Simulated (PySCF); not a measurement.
Gas-phase reaction: 3 Li + 3 Cl → Li3Cl3

Energies from PySCF (xtb for GFN2), thermal terms from the rigid-rotor harmonic-oscillator model, ideal gas at 1 bar. 'Table' is the NASA 1993 thermochemical table (part measured, part estimated). After a fit of one offset per element over all species, the range-separated, M06-2X, PBE0/def2-QZVP and CCSD(T)/def2-TZVPP enthalpies, where run, lie to one side of the table for Li3Cl3 (+35 kJ/mol): a fault of the table's entry, another state or a shared error of the levels is possible; this was not checked at source. S°(298 K) at PBE0/def2-TZVP differs from the NASA 1993 table for Li3Cl3 (+45 J/mol/K); whether the harmonic model or the table's entry is off was not settled. † marks an energy on the PBE0/def2-TZVP geometry and frequencies; other levels use their own. CCSD(T) freezes the core. 6-31G* has spherical d functions here. Open shells (unrestricted): Li (multiplicity 2), Cl (multiplicity 2, electronic degeneracy 6); the rest are closed-shell singlets. GFN2 has no spin-polarisation term. Spin-orbit splitting is ignored; it lowers the true energy and changes the entropy of Cl. B3LYP is the form with VWN-RPA correlation. For Li the outer core is correlated in a valence basis, which is rough. For this reaction the table lies outside the span of B3LYP, CCSD(T), M06-2X, MP2, PBE0, r2SCAN, ωB97M-V, ωB97X-V in their largest bases here; which side is off was not settled. CCSD(T) isn't extrapolated to the basis-set limit; its ΔH°(298 K) is -1681.3 kJ in def2-SVP and -1725.7 kJ in def2-TZVPP. The harmonic model lacks anharmonicity and excited electronic states, which grow with temperature; levels with a mode under 35 cm⁻¹ are left out. Soft modes under 120 cm⁻¹ make the harmonic entropy rough for Li3Cl3. The table's entry may be an old estimate for Li3Cl3 (not checked at source).

log10 K (1 bar standard state):

```tsv
T (K)	table	B3LYP/6-31G*	CCSD(T)/def2-SVP†	GFN2-xTB	HF/6-31G*	PBE/def2-TZVP†
500	162.7	151.7	147.4	189.1	118.7	153.1
1000	66.0	61.8	59.6	80.5	45.3	62.4
1600	29.7	28.1	26.7	39.8	17.8	28.5
2000	17.6	16.9	15.8	26.3	8.7	17.2
2500	8.0	8.0	7.0	15.5	1.4	8.2
```
Ten kJ in ΔG° is worth 1.04 decades in K at 500 K and 0.21 at 2500 K.
